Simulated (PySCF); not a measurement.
Gas-phase reaction: B3O3H3 = 3 B + 3 OH

Energies from PySCF, thermal terms from the rigid-rotor harmonic-oscillator model, ideal gas at 1 bar. Table values come from the NASA 1993 polynomials. After a fit of one offset per element over all species, the range-separated, M06-2X, PBE0/def2-QZVP and CCSD(T)/def2-TZVPP enthalpies, where run, lie to one side of the table for B3O3H3 (+31 kJ/mol): a fault of the table's entry, another state or a shared error of the levels is possible; this was not checked at source. † marks an energy on the PBE0/def2-TZVP geometry and frequencies; other levels use their own. MP2 and CCSD(T) freeze the core. 6-31G* has spherical d functions here. Open shells (unrestricted): B (multiplicity 2, electronic degeneracy 6), OH (multiplicity 2, electronic degeneracy 4); the rest are closed-shell singlets. Spin-orbit splitting is ignored; it lowers the true energy and changes the entropy of B, OH. MP2 isn't extrapolated to the basis-set limit; its ΔH°(298 K) is 3115.7 kJ in def2-SVP and 3078.7 kJ in def2-TZVPP. CCSD(T) isn't extrapolated to the basis-set limit; its ΔH°(298 K) is 2953.2 kJ in def2-SVP and 2911.8 kJ in def2-TZVPP. The harmonic model lacks anharmonicity and excited electronic states, which grow with temperature; levels with a mode under 35 cm⁻¹ are left out. The table's entry may be an old estimate for B3O3H3, OH (not checked at source).

log10 K (1 bar standard state):

```csv
T (K),table,CCSD(T)/def2-SVP†,CCSD(T)/def2-TZVPP†,HF/6-31G*,M06-2X/def2-TZVP†,MP2/def2-TZVPP†
500,-277.1,-270.3,-266.0,-227.2,-283.0,-283.4
600,-224.5,-218.7,-215.1,-182.7,-229.3,-229.6
800,-158.6,-154.2,-151.5,-127.1,-162.1,-162.4
1000,-119.1,-115.5,-113.3,-93.7,-121.8,-122.0
2000,-40.3,-38.3,-37.2,-27.2,-41.5,-41.6
```
Ten kJ in ΔG° is worth 1.04 decades in K at 500 K and 0.26 at 2000 K.
